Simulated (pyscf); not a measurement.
A first-order saddle from PySCF, ωB97X-D3(BJ)/def2-SVP:

```xyz
11

Si     0.8345    -0.0903     0.9383
H      1.6164    -0.3638     2.2164
H      0.0479    -1.3570     0.7291
Si    -1.1583     0.4432    -1.5309
Si    -2.0828     0.6838     0.5018
H      0.5750     0.4003    -0.7025
H     -1.5797    -0.8418    -2.1632
H     -1.4804     1.6263    -2.3842
H     -0.3336     0.9126     1.3050
H     -2.5952    -0.4250     1.3494
H     -2.4329     2.0186     1.0645
```

Surface: singlet, charge 0. Lowest wavenumbers (cm⁻¹): 1046i, 168, 181, 262, 304.

What reaction is this the transition state of?

SiH₂ (SMILES [SiH2]) [singlet] + H₃Si–SiH₃ (SMILES [SiH3][SiH3]) ⇌ SiH₄ (SMILES [SiH4]) + H₂Si=SiH₂ (SMILES [SiH2]=[SiH2]), a concerted two-bond exchange read from left to right: H–Si, H–Si broken and H–Si, H–Si formed. At CCSD(T)/def2-TZVPP + ΔMP2(QZVPP) it lies +97.2 kJ/mol from the left side and +129.6 kJ/mol from the right (each side as separated species at their lowest minima found). On the reactant side the descent ends in an adduct with a Si–Si, H–Si contact, 73.0 kJ/mol under the separated species and 162.2 kJ/mol under the saddle at ωB97X-D3(BJ)/def2-TZVP. What is counted as formed (H–Si) is already present as a longer contact in the reactant adduct; forming that adduct is a step of its own. One saddle was located; it need not be the lowest between these sides. The CCSD(T) − MP2 part came from the unnamed code, without density fitting, on the same reference.
